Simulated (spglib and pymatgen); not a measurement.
```cif
data_Al8Ni4Tm4
_chemical_formula_sum 'Tm4 Al8 Ni4'
_space_group_name_H-M_alt 'Cmcm'
_space_group_IT_number 63
_space_group_name_Hall '-C 2c 2'
_cell_length_a 4.01327
_cell_length_b 9.95905
_cell_length_c 6.81752
_cell_angle_alpha 90.000
_cell_angle_beta 90.000
_cell_angle_gamma 90.000
loop_
_atom_site_label
_atom_site_type_symbol
_atom_site_symmetry_multiplicity
_atom_site_Wyckoff_symbol
_atom_site_fract_x
_atom_site_fract_y
_atom_site_fract_z
_atom_site_occupancy
Tm1 Tm 4 c 0.00000 0.06177 0.75000 1
Al1 Al 8 f 0.00000 0.65626 0.05425 1
Ni1 Ni 4 c 0.00000 0.21459 0.25000 1
```

How many optical modes are there at Γ, of which symmetry, and which show in IR and Raman spectra?

Point group mmm, 8 atoms in the primitive cell, 24 modes. Γ = 4Ag + 3B1g + B2g + 4B3g + Au + 4B1u + 4B2u + 3B3u. Acoustic: B1u + B2u + B3u. IR active: 3B1u + 3B2u + 2B3u. Raman active: 4Ag + 3B1g + B2g + 4B3g. Silent: Au. (Labels as in phonopy's character tables, standard setting.)

Structure: Materials Project mp-16517, relaxed with DFT. (spglib and pymatgen; tolerance 0.01 Å.)
